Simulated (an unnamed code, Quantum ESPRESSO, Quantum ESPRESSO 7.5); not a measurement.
**Ta2NOF MXene, 1 layer: response to a perpendicular field**

Aim: how Ta2NOF MXene, 1 layer screens a field along its normal, and what the field does to its bands.

Program: Quantum ESPRESSO 7.5. Level of theory: plane-wave DFT, PBEsol, GBRV ultrasoft pseudopotentials (geometry and cross-check by the unnamed code with PAW datasets; geometry under PBE). Results are calculated unless marked as measured.

Report form: the programs' logs are mostly left out.

### 1. Starting point

The cell holds 5 atoms: 1 F, 2 Ta, 1 N and 1 O. Its edges and angles: a = 3.155 Å, b = 3.155 Å, c = 21.751 Å, α = 90.0°, β = 90.0°, γ = 120.0°. It derives from Ta2NOF. Vacuum lies along c.

### 2. Relaxation with the unnamed code

The geometry comes first, from a plane-wave PAW code, so that the later runs on this slab share one structure.

input.yaml

```yaml
crystal:
  lattice:
    - [3.15458, 0.0, 0.0]
    - [-1.57729, 2.7319464183, 0.0]
    - [0.0, 0.0, 21.7509642334]
  atoms:
    - { symbol: F, position: [0.3333333333, 0.6666666667, 0.3907872731] }
    - { symbol: Ta, position: [0.6666666667, 0.3333333333, 0.4388498147] }
    - { symbol: "N", position: [0.0, 0.0, 0.4960754719] }
    - { symbol: Ta, position: [0.3333333333, 0.6666666667, 0.5533011291] }
    - { symbol: O, position: [0.6666666667, 0.3333333333, 0.6092127269] }
kpoints:
  mp_grid: { grid: [12, 12, 1] }
hamiltonian:
  xc: pbe
scf:
  occupations: { method: fermi_dirac, width: 0.05 }
  convergence: { dr2_threshold: 1.0e-08 }
efield:
  axis: 3
  dipole_correction: true
  ramp_position: 0.97
  ramp_width: 0.04
relax:
  f_tol: 0.01
  cell: { fix: [c, alpha, beta] }
output:
  write_potential: true
  write_density: true
  volumetric_format: npy
```

Run with:

```bash
$ dft run input.yaml --threads 4 --pin off --max-ram 8192MiB --backend cpu --events-out ev --progress --plain --runs-dir out
```

Wall time 21 s (4 threads of Arm Neoverse V2, shared host); peak memory 0.51 GiB.

Step by step:

| step | energy less that of the first step (eV) | largest force component (eV/Å) | pressure (GPa) | volume (Å³) |
| --- | --- | --- | --- | --- |
| 1 | 0.0000 | 6.6075 | -1.02 | 187.45 |
| 2 | -1.2451 | 1.8813 | 0.44 | 187.87 |
| 3 | -1.3649 | 0.4764 | 0.84 | 187.30 |
| 4 | -1.3704 | 0.1884 | -0.28 | 188.99 |
| 5 | -1.3719 | 0.0719 | -0.04 | 188.79 |
| 6 | -1.3721 | 0.0160 | 0.00 | 188.79 |
| 7 | -1.3722 | 0.0025 | 0.00 | 188.72 |
| 8* | -1.3738 | 0.0025 | 0.02 | 188.72 |

Relaxation steps marked * repeat the geometry before them on a plane-wave basis chosen anew for their cell, so energy and pressure can jump there.

| cell as run | before | after | change |
| --- | --- | --- | --- |
| a (Å) | 3.155 | 3.165 | +0.3 % |
| b (Å) | 3.155 | 3.165 | +0.3 % |

The atoms that moved most (Å, along periodic axes as changes of fractional coordinates times the final cell, across vacuum about the mean position):

| atom | dx | dy | dz | length |
| --- | --- | --- | --- | --- |
| Ta2 | 0.000 | 0.000 | 0.243 | 0.243 |
| O5 | 0.000 | 0.000 | -0.158 | 0.158 |
| F1 | 0.000 | 0.000 | -0.135 | 0.135 |
| N3 | 0.000 | 0.000 | 0.040 | 0.040 |
| Ta4 | 0.000 | 0.000 | 0.009 | 0.009 |

Final coordinates:

```cif
data_structure
_symmetry_space_group_name_H-M 'P 1'
_symmetry_Int_Tables_number 1
_cell_length_a 3.1652
_cell_length_b 3.1652
_cell_length_c 21.7510
_cell_angle_alpha 90.000
_cell_angle_beta 90.000
_cell_angle_gamma 120.000
_cell_volume 188.72
loop_
_atom_site_label
_atom_site_type_symbol
_atom_site_fract_x
_atom_site_fract_y
_atom_site_fract_z
_atom_site_occupancy
F1 F 0.33333 0.66667 0.38458 1
Ta2 Ta 0.66667 0.33333 0.45002 1
N3 N 0.00000 0.00000 0.49793 1
Ta4 Ta 0.33333 0.66667 0.55373 1
O5 O 0.66667 0.33333 0.60197 1
```

Read from the output:

- free energy: -21627.4660 eV
- energy at zero smearing: -21627.4609 eV
- smearing term TS: 0.01007 eV
- Fermi energy: 1.886 eV
- symmetry operations: 6
- work function of the upper face: 5.030 eV
- work function of the lower face: 3.981 eV
- dipole along the normal: -0.05027 e·Å

### 3. SCF with pw.x: no field

The zero-field run is the reference. tefield and dipfield are on already, so that all runs share k-points and boundary.

Level of this step: plane-wave DFT, PBEsol, GBRV ultrasoft pseudopotentials (Quantum ESPRESSO 7.5).

f0.in

```
&control
  prefix = 'f0'
  outdir = './out'
  pseudo_dir = './pseudo'
  calculation = 'scf'
  tprnfor = .true.
  tefield = .true.
  dipfield = .true.
/
&system
  ibrav = 0
  nat = 5
  ntyp = 4
  ecutwfc = 40
  ecutrho = 200
  occupations = 'smearing'
  smearing = 'fd'
  degauss = 0.004
  edir = 3
  emaxpos = 0.97
  eopreg = 0.04
  eamp = 0.0
/
&electrons
  conv_thr = 1e-09
  mixing_beta = 0.4
  electron_maxstep = 120
  mixing_mode = 'plain'
/
ATOMIC_SPECIES
  F   18.9984  f_pbesol_v1.4.uspp.F.UPF
  Ta  180.9479  ta_pbesol_v1.uspp.F.UPF
  N   14.0070  n_pbesol_v1.2.uspp.F.UPF
  O   15.9990  o_pbesol_v1.2.uspp.F.UPF
CELL_PARAMETERS angstrom
  3.16523280261189 -0.00000000000000 0.00000000000000
  -1.58261640130595 2.74117201595371 -0.00000000000000
  0.00000000000000 0.00000000000000 21.75096423340000
ATOMIC_POSITIONS crystal
  F   0.333333333333 0.666666666667 0.384575123116
  Ta  0.666666666667 0.333333333333 0.450021608640
  N   0.000000000000 0.000000000000 0.497929776220
  Ta  0.333333333333 0.666666666667 0.553729455548
  O   0.666666666667 0.333333333333 0.601970452176
K_POINTS automatic
  12 12 1 0 0 0
```

Run with:

```bash
$ OMP_NUM_THREADS=1 mpirun -n 4 pw.x -nk 4 -in f0.in > f0.out
```

Numbers from this step:

- free energy: -5233.9196 eV
- energy at zero smearing: -5233.9138 eV
- Fermi energy: 1.753 eV
- dipole along the normal: -0.04938 e·Å
- valence top, on the run's zero: 3.061 eV
- conduction bottom, on the run's zero: 1.250 eV

By band count these two levels touch or overlap: there is no gap, and they are no band edges.

The run needed 16 iterations to bring the estimated error under 1e-09 Ry; the largest force on any atom, held or free, is 0.34 eV/Å.

### 4. Potential by pp.x

plot_num = 11 writes the bare and Hartree potential. It leaves out exchange and correlation, which fade slowly, so it flattens close to the surface.

f0.pot.in

```
&inputpp
  prefix = 'f0'
  outdir = './out'
  filplot = 'f0.pot.dat'
  plot_num = 11
/
```

Run with:

```bash
$ OMP_NUM_THREADS=1 mpirun -n 4 pp.x -in f0.pot.in > f0.pot.out
```

Numbers from this step:

| Item | Value |
| --- | --- |
| work function of the upper face | 5.130 eV |
| slope of the potential above | 2.74e-5 eV/Å |
| upper vacuum line continued to the top atoms, over the Fermi level | 5.130 eV |
| work function of the lower face | 4.100 eV |
| slope of the potential below | -2.96e-5 eV/Å |
| lower vacuum line continued to the bottom atoms, over the Fermi level | 4.100 eV |

The vacuum is flat to 0.1 meV/Å, so its level is well defined. Inside the slab the curve depends on the local part of the pseudopotentials; only the vacuum level has a meaning of its own.

### 5. Band structure: no field

A bands run reads the converged density and follows the path given under K_POINTS.

f0.bands.in is the input of step 3 with these lines changed:

```diff
@@ -1,7 +1,6 @@
 &control
-  prefix = 'f0'
+  prefix = 'f0.bands'
   outdir = './out'
   pseudo_dir = './pseudo'
-  calculation = 'scf'
-  tprnfor = .true.
+  calculation = 'bands'
   tefield = .true.
@@ -22,8 +21,9 @@
   eamp = 0.0
+  nbnd = 28
 /
 &electrons
-  conv_thr = 1e-09
+  conv_thr = 1e-07
   mixing_beta = 0.4
   electron_maxstep = 120
-  mixing_mode = 'plain'
+  mixing_mode = 'local-TF'
 /
@@ -44,3 +44,7 @@
   O   0.666666666667 0.333333333333 0.601970452176
-K_POINTS automatic
-  12 12 1 0 0 0
+K_POINTS crystal_b
+4
+  0.0000000000 0.0000000000 0.0000000000 14
+  0.5000000000 0.0000000000 0.0000000000 14
+  0.3333333333 0.3333333333 0.0000000000 14
+  0.0000000000 0.0000000000 0.0000000000 1
```

Run with:

```bash
$ cp -r out/f0.save out/f0.bands.save
$ cp out/f0.xml out/f0.bands.xml
$ OMP_NUM_THREADS=1 mpirun -n 4 pw.x -nk 4 -in f0.bands.in > f0.bands.out
```

Band numbers count within the set of bands kept for display. The electronic bands at the labelled points (eV, zero at the Fermi level; # counts the bands kept):

| point | #6 | #7 | #8 | #9 | #10 | #11 | #12 | #13 |
| --- | --- | --- | --- | --- | --- | --- | --- | --- |
| Γ | -4.94 | -4.85 | -1.54 | -1.54 | -0.50 | 0.98 | 1.16 | 1.58 |
| halfway | -5.23 | -4.67 | -2.37 | -0.35 | -0.31 | 1.26 | 2.09 | 2.24 |
| M | -5.35 | -5.05 | -2.65 | 1.31 | 1.33 | 1.53 | 2.08 | 3.00 |
| halfway | -5.29 | -4.91 | -2.21 | 0.35 | 0.64 | 1.67 | 2.33 | 2.81 |
| K | -5.18 | -4.94 | -1.02 | -0.70 | -0.29 | 1.87 | 2.14 | 2.92 |
| halfway | -5.28 | -4.65 | -1.88 | -1.48 | 0.78 | 1.83 | 1.85 | 2.00 |
| Γ | -4.94 | -4.85 | -1.54 | -1.54 | -0.50 | 0.98 | 1.16 | 1.58 |

By band count these two levels touch or overlap: there is no gap, and they are no band edges.

### 6. Ground state: field 0.1 V/Å

eamp is the field in Hartree atomic units (1 a.u. = 51.42 V/Å). With dipfield on, it is the field in the vacuum beside an isolated sheet. The run starts from the density of the one before.

f1.in is the input of step 3 with these lines changed:

```diff
@@ -1,3 +1,3 @@
 &control
-  prefix = 'f0'
+  prefix = 'f1'
   outdir = './out'
@@ -21,3 +21,3 @@
   eopreg = 0.04
-  eamp = 0.0
+  eamp = 0.00194469
 /
@@ -28,2 +28,3 @@
   mixing_mode = 'plain'
+  startingpot = 'file'
 /
```

Run with:

```bash
$ cp -r out/f0.save out/f1.save
$ OMP_NUM_THREADS=1 mpirun -n 4 pw.x -nk 4 -in f1.in > f1.out
```

Read from the output:

```
free energy                          : -5233.9159 eV
energy at zero smearing              : -5233.9101 eV
Fermi energy                         : 1.768 eV
dipole along the normal              : -0.02348 e·Å
valence top, on the run's zero       : 3.078 eV
conduction bottom, on the run's zero : 1.262 eV
```

By band count these two levels touch or overlap: there is no gap, and they are no band edges.

The dipole goes from -0.0494 to -0.0235 e Å, 0.2590 e Å per V/Å.

### 7. Potential by pp.x

f1.pot.in

```
&inputpp
  prefix = 'f1'
  outdir = './out'
  filplot = 'f1.pot.dat'
  plot_num = 11
/
```

Run with:

```bash
$ OMP_NUM_THREADS=1 mpirun -n 4 pp.x -in f1.pot.in > f1.pot.out
```

Read from the output:

| Item | Value |
| --- | --- |
| slope of the potential above | 0.1000 eV/Å |
| upper vacuum line continued to the top atoms, over the Fermi level | 5.083 eV |
| slope of the potential below | 0.09997 eV/Å |
| lower vacuum line continued to the bottom atoms, over the Fermi level | 4.120 eV |

The slope in the vacuum is 0.100 eV/Å for an applied 0.10 V/Å, as it should be.

### 8. Self-consistent run: field 0.2 V/Å

f2.in is the input of step 6 with these lines changed:

```diff
@@ -1,3 +1,3 @@
 &control
-  prefix = 'f1'
+  prefix = 'f2'
   outdir = './out'
@@ -21,3 +21,3 @@
   eopreg = 0.04
-  eamp = 0.00194469
+  eamp = 0.00388938
 /
```

Run with:

```bash
$ cp -r out/f0.save out/f2.save
$ OMP_NUM_THREADS=1 mpirun -n 4 pw.x -nk 4 -in f2.in > f2.out
```

This step gave:

```
free energy                          : -5233.9149 eV
energy at zero smearing              : -5233.9090 eV
Fermi energy                         : 1.782 eV
dipole along the normal              : 0.002353 e·Å
valence top, on the run's zero       : 3.094 eV
conduction bottom, on the run's zero : 1.274 eV
```

By band count these two levels touch or overlap: there is no gap, and they are no band edges.

The dipole goes from -0.0494 to 0.0024 e Å, 0.2587 e Å per V/Å.

### 9. Electrostatic potential

f2.pot.in

```
&inputpp
  prefix = 'f2'
  outdir = './out'
  filplot = 'f2.pot.dat'
  plot_num = 11
/
```

Run with:

```bash
$ OMP_NUM_THREADS=1 mpirun -n 4 pp.x -in f2.pot.in > f2.pot.out
```

This step gave:

| Quantity | Value |
| --- | --- |
| slope of the potential above | 0.2000 eV/Å |
| upper vacuum line continued to the top atoms, over the Fermi level | 5.038 eV |
| slope of the potential below | 0.2000 eV/Å |
| lower vacuum line continued to the bottom atoms, over the Fermi level | 4.142 eV |

The slope in the vacuum is 0.200 eV/Å for an applied 0.20 V/Å, as it should be.

### 10. Bands along a path: field 0.2 V/Å

f2.bands.in is the input of step 5 with these lines changed:

```diff
@@ -1,3 +1,3 @@
 &control
-  prefix = 'f0.bands'
+  prefix = 'f2.bands'
   outdir = './out'
@@ -20,3 +20,3 @@
   eopreg = 0.04
-  eamp = 0.0
+  eamp = 0.00388938
   nbnd = 28
```

Run with:

```bash
$ cp -r out/f2.save out/f2.bands.save
$ cp out/f2.xml out/f2.bands.xml
$ OMP_NUM_THREADS=1 mpirun -n 4 pw.x -nk 4 -in f2.bands.in > f2.bands.out
```

Band numbers count within the set of bands kept for display. The electronic bands at the labelled points (eV, zero at the Fermi level; # counts the bands kept):

| point | #6 | #7 | #8 | #9 | #10 | #11 | #12 | #13 |
| --- | --- | --- | --- | --- | --- | --- | --- | --- |
| Γ | -4.93 | -4.82 | -1.53 | -1.53 | -0.51 | 0.98 | 1.11 | 1.59 |
| halfway | -5.21 | -4.65 | -2.35 | -0.35 | -0.31 | 1.25 | 2.08 | 2.25 |
| M | -5.32 | -5.02 | -2.63 | 1.31 | 1.33 | 1.53 | 2.07 | 3.00 |
| halfway | -5.25 | -4.88 | -2.20 | 0.35 | 0.65 | 1.68 | 2.33 | 2.81 |
| K | -5.15 | -4.91 | -1.02 | -0.70 | -0.28 | 1.88 | 2.14 | 2.93 |
| halfway | -5.25 | -4.62 | -1.87 | -1.48 | 0.78 | 1.83 | 1.84 | 2.00 |
| Γ | -4.93 | -4.82 | -1.53 | -1.53 | -0.51 | 0.98 | 1.11 | 1.59 |

By band count these two levels touch or overlap: there is no gap, and they are no band edges.

Upper empty bands that drop with the field can be states of the vacuum, held by the sawtooth; they depend on the cell's width.

### 11. Ground state: field 0.3 V/Å

f3.in is the input of step 8 with these lines changed:

```diff
@@ -1,3 +1,3 @@
 &control
-  prefix = 'f2'
+  prefix = 'f3'
   outdir = './out'
@@ -21,3 +21,3 @@
   eopreg = 0.04
-  eamp = 0.00388938
+  eamp = 0.00583407
 /
```

Run with:

```bash
$ cp -r out/f0.save out/f3.save
$ OMP_NUM_THREADS=1 mpirun -n 4 pw.x -nk 4 -in f3.in > f3.out
```

Read from the output:

| Item | Value |
| --- | --- |
| free energy | -5233.9164 eV |
| energy at zero smearing | -5233.9105 eV |
| Fermi energy | 1.796 eV |
| dipole along the normal | 0.02831 e·Å |
| valence top, on the run's zero | 3.110 eV |
| conduction bottom, on the run's zero | 1.284 eV |

By band count these two levels touch or overlap: there is no gap, and they are no band edges.

The dipole goes from -0.0494 to 0.0283 e Å, 0.2590 e Å per V/Å.

### 12. Potential by pp.x

f3.pot.in

```
&inputpp
  prefix = 'f3'
  outdir = './out'
  filplot = 'f3.pot.dat'
  plot_num = 11
/
```

Run with:

```bash
$ OMP_NUM_THREADS=1 mpirun -n 4 pp.x -in f3.pot.in > f3.pot.out
```

Numbers from this step:

| Property | Result |
| --- | --- |
| slope of the potential above | 0.3000 eV/Å |
| upper vacuum line continued to the top atoms, over the Fermi level | 4.993 eV |
| slope of the potential below | 0.3000 eV/Å |
| lower vacuum line continued to the bottom atoms, over the Fermi level | 4.165 eV |

The slope in the vacuum is 0.300 eV/Å for an applied 0.30 V/Å, as it should be.

Each curve counts from the Fermi level of its own run.

The runs together. Potential energy against z:

| z (Å) | potential at 0 V/Å (eV) | potential at 0.1 V/Å (eV) | potential at 0.2 V/Å (eV) | potential at 0.3 V/Å (eV) |
| --- | --- | --- | --- | --- |
| 0 | 4.36 | 3.95 | 3.54 | 3.14 |
| 1 | 4.10 | 3.38 | 2.67 | 1.96 |
| 2 | 4.10 | 3.48 | 2.87 | 2.26 |
| 3 | 4.10 | 3.58 | 3.07 | 2.56 |
| 4 | 4.10 | 3.68 | 3.27 | 2.86 |
| 5 | 4.10 | 3.78 | 3.47 | 3.15 |
| 6 | 4.10 | 3.88 | 3.66 | 3.45 |
| 7 | 4.00 | 3.88 | 3.77 | 3.65 |
| 8 | -1.51 | -1.55 | -1.59 | -1.64 |
| 9 | -6.71 | -6.72 | -6.73 | -6.74 |
| 10 | -9.15 | -9.15 | -9.14 | -9.14 |
| 11 | -12.5 | -12.5 | -12.5 | -12.5 |
| 12 | -8.96 | -8.96 | -8.95 | -8.95 |
| 13 | -10.8 | -10.8 | -10.8 | -10.8 |
| 14 | 4.17 | 4.23 | 4.29 | 4.34 |
| 15 | 5.10 | 5.25 | 5.40 | 5.54 |
| 16 | 5.13 | 5.37 | 5.62 | 5.86 |
| 17 | 5.13 | 5.47 | 5.82 | 6.17 |
| 18 | 5.13 | 5.57 | 6.02 | 6.47 |
| 19 | 5.13 | 5.67 | 6.22 | 6.77 |
| 20 | 5.13 | 5.77 | 6.42 | 7.07 |
| 21 | 5.13 | 5.87 | 6.62 | 7.37 |

### 13. Band structure: field 0.3 V/Å

f3.bands.in is the input of step 10 with these lines changed:

```diff
@@ -1,3 +1,3 @@
 &control
-  prefix = 'f2.bands'
+  prefix = 'f3.bands'
   outdir = './out'
@@ -20,3 +20,3 @@
   eopreg = 0.04
-  eamp = 0.00388938
+  eamp = 0.00583407
   nbnd = 28
```

Run with:

```bash
$ cp -r out/f3.save out/f3.bands.save
$ cp out/f3.xml out/f3.bands.xml
$ OMP_NUM_THREADS=1 mpirun -n 4 pw.x -nk 4 -in f3.bands.in > f3.bands.out
```

Band numbers count within the set of bands kept for display. Electronic bands along the path, in eV, zero at the Fermi level; # counts the bands kept:

| point | #6 | #7 | #8 | #9 | #10 | #11 | #12 | #13 |
| --- | --- | --- | --- | --- | --- | --- | --- | --- |
| Γ | -4.92 | -4.81 | -1.53 | -1.53 | -0.51 | 0.99 | 1.09 | 1.59 |
| halfway | -5.19 | -4.63 | -2.35 | -0.35 | -0.30 | 1.25 | 2.07 | 2.25 |
| M | -5.30 | -5.01 | -2.62 | 1.31 | 1.33 | 1.53 | 2.07 | 3.00 |
| halfway | -5.23 | -4.86 | -2.19 | 0.35 | 0.65 | 1.68 | 2.33 | 2.82 |
| K | -5.13 | -4.89 | -1.02 | -0.70 | -0.28 | 1.88 | 2.14 | 2.93 |
| halfway | -5.23 | -4.60 | -1.87 | -1.47 | 0.78 | 1.82 | 1.84 | 2.00 |
| Γ | -4.92 | -4.81 | -1.53 | -1.53 | -0.51 | 0.99 | 1.09 | 1.59 |

By band count these two levels touch or overlap: there is no gap, and they are no band edges.

Upper empty bands that drop with the field can be states of the vacuum, held by the sawtooth; they depend on the cell's width.

### 14. Density by pp.x

The density shows how far the electrons spill into the vacuum.

f0.rho.in

```
&inputpp
  prefix = 'f0'
  outdir = './out'
  filplot = 'f0.rho.dat'
  plot_num = 0
/
```

Run with:

```bash
$ OMP_NUM_THREADS=1 mpirun -n 4 pp.x -in f0.rho.in > f0.rho.out
```

Read from the output:

- electrons by integration: 44.00 e

The valence density, planar mean oscillates, so the rows of the table below give means over windows of 1 Å about each position, cut where the curve ends. Its maxima inside the range that stand out by 2 % of the span (Å: e/Å³): 8.4: 1.06, 10.1: 1.15, 11.8: 1.09, 12.3: 1.12, 13.0: 0.899. Its minima: 8.9: 0.438, 11.3: 0.696, 12.0: 1.03, 12.8: 0.869.

Mean over planes. Table of valence density, planar mean by z; means over each step:

z (Å), valence density, planar mean (e/Å³) and a bar:
```
        5       0.00 
        6       0.00 
        7       0.02 
        8       0.56 ################
        9       0.68 ####################
       10       1.04 ##############################
       11       0.78 ######################
       12       1.04 ##############################
       13       0.82 ########################
       14       0.13 ####
       15       0.00 
       16       0.00
```

Valence density in the ca plane at fractional y = 0.333, with atoms of Ta and O within 0.2 Å of it. It is the smooth field of the valence electrons, not physical close to the nuclei.

Values in e/Å³, 5 rows by 16 columns, each cell a mean:
```
0.0 0.0 0.0 0.0 0.5 2.8 0.6 0.3 1.5 0.5 0.0 0.0 0.0 0.0 0.0 0.0
0.0 0.0 0.0 0.0 1.3 2.1 1.3 0.3 4.5 1.9 0.0 0.0 0.0 0.0 0.0 0.0
0.0 0.0 0.0 0.0 0.5 2.9 0.6 0.3 1.5 0.5 0.0 0.0 0.0 0.0 0.0 0.0
0.0 0.0 0.0 0.1 0.2 0.3 0.5 0.5 0.3 0.1 0.0 0.0 0.0 0.0 0.0 0.0
0.0 0.0 0.0 0.1 0.2 0.3 0.5 0.5 0.3 0.1 0.0 0.0 0.0 0.0 0.0 0.0
```
Columns run along c (16.0 Å, from fractional 0.21 to 0.95 of the cell), rows up along a (3.2 Å). Atoms in or near the plane, at fractional coordinates: Ta at (0.45, 0.67), O at (0.60, 0.67).

The density integrates to 44.000 electrons, as the 44 of the input ask.

### 15. Valence density

f2.rho.in

```
&inputpp
  prefix = 'f2'
  outdir = './out'
  filplot = 'f2.rho.dat'
  plot_num = 0
/
```

Run with:

```bash
$ OMP_NUM_THREADS=1 mpirun -n 4 pp.x -in f2.rho.in > f2.rho.out
```

(Continued in part 2 of 2.)

[Logs are printed without paths, hosts, clocks, repeated set-up lines and the standing remarks that a program may print on its own settings, such as how far it seeks lower states.]

[Hosts, paths, dates, database ids (printed as entryN), source tags and the programs' standing remarks are cut or masked in the printed files.]

[Maps of the electrostatic potential energy from the unnamed code leave out the sawtooth potential of an applied field or a dipole correction, so their vacuum need not be flat; planar profiles and work functions include it.]
